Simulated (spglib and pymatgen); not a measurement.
```cif
data_Br24K8Te4
_chemical_formula_sum 'K8 Te4 Br24'
_space_group_name_H-M_alt 'Fm-3m'
_space_group_IT_number 225
_space_group_name_Hall '-F 4 2 3'
_cell_length_a 10.93331
_cell_length_b 10.93331
_cell_length_c 10.93331
_cell_angle_alpha 90.000
_cell_angle_beta 90.000
_cell_angle_gamma 90.000
loop_
_atom_site_label
_atom_site_type_symbol
_atom_site_symmetry_multiplicity
_atom_site_Wyckoff_symbol
_atom_site_fract_x
_atom_site_fract_y
_atom_site_fract_z
_atom_site_occupancy
K1 K 8 c 0.25000 0.25000 0.25000 1
Te1 Te 4 a 0.00000 0.00000 0.00000 1
Br1 Br 24 e 0.00000 0.00000 0.24973 1
```

**Question.** Do the factor-group analysis of the Γ-point phonons.

**Answer.** Point group m-3m, 9 atoms in the primitive cell, 27 modes. Γ = A1g + Eg + T1g + 2T2g + 4T1u + T2u. Acoustic: T1u. IR active: 3T1u. Raman active: A1g + Eg + 2T2g. Silent: T1g + T2u. (Labels as in phonopy's character tables, standard setting.)

**Question.** State what symmetry allows for the dielectric, piezoelectric and elastic tensors.

**Answer.** Point group: m-3m
Centre of inversion: yes
Chiral (Sohncke) group: no
Spontaneous polarisation: forbidden
Dielectric tensor: 1 independent; non-zero ε11, ε22, ε33
Piezoelectric tensor: all zero
Elastic tensor: 3 independent; non-zero C11, C12, C13, C22, C23, C33, C44, C55, C66

(Cartesian frame: a along x, b in the xy plane; Voigt indices.)

Structure: Materials Project mp-23505, relaxed with DFT. Analysis: spglib and pymatgen, 0.01 Å.
